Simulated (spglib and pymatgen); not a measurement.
Space group P321 (No. 150); a = b = 5.2617 Å, c = 8.8875 Å, α = β = 90.00°, γ = 120.00°

```
atom  site  symmetry       x       y       z
----  ----  --------  ------  ------  ------
Rb      1a       32.  0.0000  0.0000  0.0000
Fe      1b       32.  0.0000  0.0000  0.5000
Se      2d       3..  0.6667  0.3333  0.2934
O       2d       3..  0.6667  0.3333  0.1083
O       6g         1  0.3292  0.0851  0.3535
```

All Fe atoms are moved by 0.15 Å along [110], the rest is kept.

Q: What space group results, and how do the sites split?

A: Monoclinic, point group 2 (order 2, from 6), Pearson symbol mS24. Sites in one of the equivalent settings:

Space group C2 (No. 5); a = 9.1135 Å, b = 5.2617 Å, c = 8.8875 Å, α = β = γ = 90.00°

```json
[
 {"atom": "Rb", "site": "2a", "symmetry": "2", "x": "0.0000", "y": "0.0000", "z": "0.0000"},
 {"atom": "Fe", "site": "2b", "symmetry": "2", "x": "0.5000", "y": "0.5285", "z": "0.5000"},
 {"atom": "Se", "site": "4c", "symmetry": "1", "x": "0.1667", "y": "0.5000", "z": "0.2934"},
 {"atom": "O", "site": "4c", "symmetry": "1", "x": "0.1667", "y": "0.5000", "z": "0.1083"},
 {"atom": "O", "site": "4c", "symmetry": "1", "x": "0.0426", "y": "0.7134", "z": "0.3535"},
 {"atom": "O", "site": "4c", "symmetry": "1", "x": "0.1646", "y": "0.0795", "z": "0.6465"},
 {"atom": "O", "site": "4c", "symmetry": "1", "x": "0.1220", "y": "0.2071", "z": "0.3535"}
]
```

Structure: Materials Project mp-22038, relaxed with DFT. By spglib and pymatgen, symprec 0.01 Å.
